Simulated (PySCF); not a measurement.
PySCF input (HF/def2-TZVPD):

```python
from pyscf import gto, scf, dft

mol = gto.M(
    atom='''
    Ge   -0.08027135   -0.03823055    0.48885693
    O     0.56375199   -1.28176673   -0.83360902
    H     1.22471382   -0.78926245   -1.33354929
    O    -0.30119500    1.40681380   -0.76537753
    H    -0.75648660    1.01226333   -1.51798018
    ''',
    basis='def2-tzvpd',
    charge=-1,
    spin=1,
    verbose=4,
)

mf = scf.UHF(mol).density_fit(auxbasis='def2-universal-jkfit')
mf.conv_tol = 1e-9
mf.max_cycle = 100
mf.max_memory = 1500
mf.kernel()
if not mf.converged:
    mf = mf.newton()
    mf.kernel(mf.make_rdm1())
for _ in range(2):
    mo, _, stable, _ = mf.stability(return_status=True)
    if stable:
        break
    mf.kernel(mf.make_rdm1(mo, mf.mo_occ))
mf.analyze()
```

Output:

```
PySCF version 2.14.0

[INPUT] verbose = 4
[INPUT] num. atoms = 5
[INPUT] num. electrons = 51
[INPUT] charge = -1
[INPUT] spin (= nelec alpha-beta = 2S) = 1
[INPUT] symmetry False subgroup None
[INPUT] Mole.unit = angstrom
[INPUT] Symbol           X                Y                Z      unit          X                Y                Z       unit  Magmom
[INPUT]  1 Ge    -0.080271350000  -0.038230550000   0.488856930000 AA   -0.151690867149  -0.072245269091   0.923805711796 Bohr   0.0
[INPUT]  2 O      0.563751990000  -1.281766730000  -0.833609020000 AA    1.065336863279  -2.422188075279  -1.575292742767 Bohr   0.0
[INPUT]  3 H      1.224713820000  -0.789262450000  -1.333549290000 AA    2.314373700770  -1.491489870903  -2.520042931708 Bohr   0.0
[INPUT]  4 O     -0.301195000000   1.406813800000  -0.765377530000 AA   -0.569176060088   2.658492790259  -1.446353913596 Bohr   0.0
[INPUT]  5 H     -0.756486600000   1.012263330000  -1.517980180000 AA   -1.429552490903   1.912900459640  -2.868566802718 Bohr   0.0

nuclear repulsion = 179.054639739645
number of shells = 56
number of NR pGTOs = 238
number of NR cGTOs = 152
basis = def2-tzvpd
ecp = {}

******** <class 'pyscf.df.df_jk.DFUHF'> ********
method = DFUHF
initial guess = minao
damping factor = 0
level_shift factor = 0
DIIS = <class 'pyscf.scf.diis.CDIIS'>
diis_start_cycle = 1
diis_space = 8
diis_damp = 0
SCF conv_tol = 1e-09
SCF conv_tol_grad = None
SCF max_cycles = 100
direct_scf = False
number electrons alpha = 26  beta = 25
Set gradient conv threshold to 3.16228e-05
******** <class 'pyscf.df.df.DF'> ********
auxbasis = def2-universal-jkfit
init E= -2225.35117667496
  alpha nocc = 26  HOMO = -0.0297059891149587  LUMO = 0.0334693522740795
  beta  nocc = 25  HOMO = -0.309192242452333  LUMO = -0.0297059891149587

WARN: HOMO -0.0297059891149587 >= LUMO -0.0297059891149587

cycle= 1 E= -2226.21545103145  delta_E= -0.864  |g|= 0.597  |ddm|= 1.73
  alpha nocc = 26  HOMO = -0.00357573598809324  LUMO = 0.235076052460401
  beta  nocc = 25  HOMO = -0.0926359516215084  LUMO = 0.207234084561223
  HOMO = -0.00357573598809  LUMO = 0.207234084561  gap/eV = 5.73643
cycle= 2 E= -2226.28641198533  delta_E= -0.071  |g|= 0.477  |ddm|= 0.892
  alpha nocc = 26  HOMO = -0.0225304696067923  LUMO = 0.227119524253141
  beta  nocc = 25  HOMO = -0.142934887882042  LUMO = 0.201230664842087
  HOMO = -0.0225304696068  LUMO = 0.201230664842  gap/eV = 6.08885
cycle= 3 E= -2226.36078658811  delta_E= -0.0744  |g|= 0.0345  |ddm|= 0.287
  alpha nocc = 26  HOMO = -0.0315886776304097  LUMO = 0.225792825081391
  beta  nocc = 25  HOMO = -0.147966822785811  LUMO = 0.200559560091541
  HOMO = -0.0315886776304  LUMO = 0.200559560092  gap/eV = 6.31708
cycle= 4 E= -2226.36244076113  delta_E= -0.00165  |g|= 0.012  |ddm|= 0.125
  alpha nocc = 26  HOMO = -0.0342003622486615  LUMO = 0.225301267072926
[...]
  beta  nocc = 25  HOMO = -0.147584734516151  LUMO = 0.199847387313844
  HOMO = -0.0365769925352  LUMO = 0.199847387314  gap/eV = 6.43344
Extra cycle  E= -2226.3628731942  delta_E= -6.55e-11  |g|= 5.95e-06  |ddm|= 2.02e-05
converged SCF energy = -2226.3628731942  <S^2> = 0.77640536  2S+1 = 2.0262333
uhf_internal: lowest eigs of H = [0.16668693 0.17030905 0.18899585]
<class 'pyscf.df.df_jk.DFUHF'> wavefunction is stable in the internal stability analysis
**** SCF Summaries ****
Total Energy =                       -2226.362873194204894
Nuclear Repulsion Energy =             179.054639739645239
One-electron Energy =                -3473.071268699241045
Two-electron Energy =                 1067.653755765390770
Two-electron Coulomb Energy =         1162.579594540908602
DFT Exchange-Correlation Energy =      -94.925838775517832
HOMO-LUMO gap [eV] =                     6.433435064612482
**** MO energy ****
                             alpha | beta                alpha | beta
MO #1   energy= -405.013107576632  | -405.011556023887  occ= 1 | 1
MO #2   energy= -51.9170987774561  | -51.9165766303677  occ= 1 | 1
MO #3   energy= -46.0058640116685  | -46.0039767332554  occ= 1 | 1
MO #4   energy= -46.0041827247486  | -46.003484125652   occ= 1 | 1
MO #5   energy= -46.00339199052    | -46.0017209279048  occ= 1 | 1
MO #6   energy= -20.3348580518373  | -20.3327289732582  occ= 1 | 1
MO #7   energy= -20.3348490383036  | -20.3327186795184  occ= 1 | 1
MO #8   energy= -6.96077927032668  | -6.95796535797366  occ= 1 | 1
MO #9   energy= -4.93802810332996  | -4.93359836973804  occ= 1 | 1
MO #10  energy= -4.93358767791187  | -4.93192419693412  occ= 1 | 1
MO #11  energy= -4.93078027303649  | -4.92571147664987  occ= 1 | 1
MO #12  energy= -1.41153956725879  | -1.41200592290324  occ= 1 | 1
MO #13  energy= -1.40938595112996  | -1.40723564156392  occ= 1 | 1
MO #14  energy= -1.40724653368053  | -1.40429666431398  occ= 1 | 1
MO #15  energy= -1.40430340761504  | -1.40246980018454  occ= 1 | 1
MO #16  energy= -1.40428881094684  | -1.40140819646935  occ= 1 | 1
MO #17  energy= -1.09616608739259  | -1.08985195355635  occ= 1 | 1
MO #18  energy= -1.07471447137399  | -1.06902490996216  occ= 1 | 1
MO #19  energy= -0.479968260142473 | -0.459526175695363 occ= 1 | 1
MO #20  energy= -0.436102772821706 | -0.428998284316185 occ= 1 | 1
MO #21  energy= -0.384893597477763 | -0.372368484096825 occ= 1 | 1
MO #22  energy= -0.310467930902585 | -0.297070837024626 occ= 1 | 1
MO #23  energy= -0.297620282647398 | -0.282696214670195 occ= 1 | 1
MO #24  energy= -0.264474318010466 | -0.259173458791136 occ= 1 | 1
MO #25  energy= -0.183783723363433 | -0.147584734516151 occ= 1 | 1
MO #26  energy= -0.0365769925352382 | 0.199847387313844  occ= 1 | 0
MO #27  energy= 0.199387378808512  | 0.225450403688145  occ= 0 | 0
MO #28  energy= 0.224796507976592  | 0.236039791690381  occ= 0 | 0
MO #29  energy= 0.240224993329817  | 0.244400465261404  occ= 0 | 0
MO #30  energy= 0.253060083126444  | 0.267673035854529  occ= 0 | 0
MO #31  energy= 0.26599725694609   | 0.281265748496293  occ= 0 | 0
MO #32  energy= 0.278703832150524  | 0.285909221320367  occ= 0 | 0
MO #33  energy= 0.285007495867571  | 0.287289093716255  occ= 0 | 0
MO #34  energy= 0.287679574877267  | 0.303699973948885  occ= 0 | 0
MO #35  energy= 0.316519548158635  | 0.321802127535903  occ= 0 | 0
MO #36  energy= 0.325649622074951  | 0.35712839961035   occ= 0 | 0
MO #37  energy= 0.351469684361507  | 0.364542149035154  occ= 0 | 0
MO #38  energy= 0.358074475788418  | 0.365111403365245  occ= 0 | 0
MO #39  energy= 0.381890234079849  | 0.38520617819565   occ= 0 | 0
MO #40  energy= 0.386475120240335  | 0.388628298519723  occ= 0 | 0
MO #41  energy= 0.427100220092229  | 0.43380292066519   occ= 0 | 0
MO #42  energy= 0.459117150697708  | 0.464134630736079  occ= 0 | 0
MO #43  energy= 0.464522330709083  | 0.470384247335738  occ= 0 | 0
MO #44  energy= 0.468381428884641  | 0.480067841174133  occ= 0 | 0
MO #45  energy= 0.496394396760612  | 0.506458953600242  occ= 0 | 0
MO #46  energy= 0.50484464141426   | 0.506735714687535  occ= 0 | 0
MO #47  energy= 0.528360466663376  | 0.531392122640902  occ= 0 | 0
MO #48  energy= 0.529379428815538  | 0.531733425122894  occ= 0 | 0
MO #49  energy= 0.567635400062911  | 0.572827344793254  occ= 0 | 0
MO #50  energy= 0.590710312650031  | 0.594425093999666  occ= 0 | 0
MO #51  energy= 0.651572520429266  | 0.670870211402601  occ= 0 | 0
MO #52  energy= 0.667074720100647  | 0.701512073930329  occ= 0 | 0
MO #53  energy= 0.680636885820009  | 0.703003436667309  occ= 0 | 0
MO #54  energy= 0.699723294306195  | 0.711652741371571  occ= 0 | 0
MO #55  energy= 0.70034772513546   | 0.714154652433729  occ= 0 | 0
MO #56  energy= 0.720887331635832  | 0.733258366012699  occ= 0 | 0
MO #57  energy= 0.736779451524636  | 0.737178721472478  occ= 0 | 0
MO #58  energy= 0.739501014192979  | 0.755657260718527  occ= 0 | 0
MO #59  energy= 0.772867915482275  | 0.775586793505647  occ= 0 | 0
MO #60  energy= 0.795577018048413  | 0.803885347976765  occ= 0 | 0
MO #61  energy= 0.798813313061438  | 0.805867447551036  occ= 0 | 0
MO #62  energy= 0.823424307246713  | 0.828310043445979  occ= 0 | 0
MO #63  energy= 0.866073652520673  | 0.868608214661904  occ= 0 | 0
MO #64  energy= 0.879913376772415  | 0.886794301722576  occ= 0 | 0
MO #65  energy= 0.894774719031528  | 0.89971257297226   occ= 0 | 0
MO #66  energy= 0.92178546706578   | 0.923319597297656  occ= 0 | 0
MO #67  energy= 0.938281321884392  | 0.946386885772007  occ= 0 | 0
MO #68  energy= 0.980252988719796  | 0.987941170748119  occ= 0 | 0
MO #69  energy= 0.984995779574037  | 1.00310461908601   occ= 0 | 0
MO #70  energy= 1.08682145261302   | 1.08924443897386   occ= 0 | 0
MO #71  energy= 1.09881162962022   | 1.10431477396514   occ= 0 | 0
MO #72  energy= 1.1039714133232    | 1.11017129392689   occ= 0 | 0
MO #73  energy= 1.15096915559205   | 1.15722057246674   occ= 0 | 0
MO #74  energy= 1.20453706972733   | 1.20878876504409   occ= 0 | 0
MO #75  energy= 1.23026218135761   | 1.23470221035441   occ= 0 | 0
MO #76  energy= 1.28222083967373   | 1.28630901322573   occ= 0 | 0
MO #77  energy= 1.29170722169204   | 1.2970371547218    occ= 0 | 0
MO #78  energy= 1.43028564672874   | 1.43770971594225   occ= 0 | 0
MO #79  energy= 1.43578831488492   | 1.45229634923133   occ= 0 | 0
MO #80  energy= 1.44522072010627   | 1.45915208335014   occ= 0 | 0
MO #81  energy= 1.4686306610414    | 1.49538242919061   occ= 0 | 0
MO #82  energy= 1.50265295138277   | 1.51116665025375   occ= 0 | 0
MO #83  energy= 1.50647677810374   | 1.51205364678825   occ= 0 | 0
MO #84  energy= 1.54441719511888   | 1.54589037102809   occ= 0 | 0
MO #85  energy= 1.59247492886457   | 1.60826511955197   occ= 0 | 0
MO #86  energy= 1.66142850848289   | 1.68440926206912   occ= 0 | 0
MO #87  energy= 1.66774403054565   | 1.68554605669802   occ= 0 | 0
MO #88  energy= 1.69051818129023   | 1.70987309331426   occ= 0 | 0
MO #89  energy= 1.71224776971526   | 1.72357967025917   occ= 0 | 0
MO #90  energy= 1.80720429839306   | 1.81559034960296   occ= 0 | 0
MO #91  energy= 1.85329914941486   | 1.85855913690632   occ= 0 | 0
MO #92  energy= 2.01047161346791   | 2.01232445907316   occ= 0 | 0
MO #93  energy= 2.09081645961223   | 2.0926181263214    occ= 0 | 0
MO #94  energy= 2.15850600770619   | 2.16131446088596   occ= 0 | 0
MO #95  energy= 2.19213730567874   | 2.19409117632399   occ= 0 | 0
MO #96  energy= 2.26440061462686   | 2.26686701016892   occ= 0 | 0
MO #97  energy= 2.28776380317065   | 2.29207997338537   occ= 0 | 0
MO #98  energy= 2.34675200171445   | 2.35210480897825   occ= 0 | 0
MO #99  energy= 2.48384448083213   | 2.48657442146094   occ= 0 | 0
MO #100 energy= 2.50367125515657   | 2.50651166999172   occ= 0 | 0
MO #101 energy= 2.60953355532325   | 2.61229152425249   occ= 0 | 0
MO #102 energy= 2.65303574752923   | 2.65420674323833   occ= 0 | 0
MO #103 energy= 2.65356978661918   | 2.65516337515664   occ= 0 | 0
MO #104 energy= 2.80128687428339   | 2.80297212316626   occ= 0 | 0
[...]
```
